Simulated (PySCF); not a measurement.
Gas-phase reaction: SnHCl3 + 2 H2 ⇌ SnH2 + 3 HCl

Energies from PySCF, thermal terms from the rigid-rotor harmonic-oscillator model, ideal gas at 1 bar. † marks an energy on the PBE0/def2-TZVP geometry and frequencies. CCSD(T) freezes the core. All species are closed-shell singlets. Sn: scalar-relativistic def2 core potential, no spin-orbit coupling. SnHCl3, SnH2: computed as isolated molecules; such fragments, hydroxides, amides, oligomers or adducts are transient or little studied in the gas. CCSD(T) isn't extrapolated to the basis-set limit.

PBE0/def2-QZVP† gives ΔH°(298 K) = 290 kJ.

What do CCSD(T)/def2-TZVPP†, M06-2X/def2-TZVP†, LDA/def2-TZVP† give?

CCSD(T)/def2-TZVPP†: 285 kJ; M06-2X/def2-TZVP†: 349 kJ; LDA/def2-TZVP†: 309 kJ. For scale, ΔH°(298 K) is 290 kJ at this level, 306 kJ at ωB97M-V/def2-TZVP†, and runs from 157 to 349 kJ over the 18 levels computed.
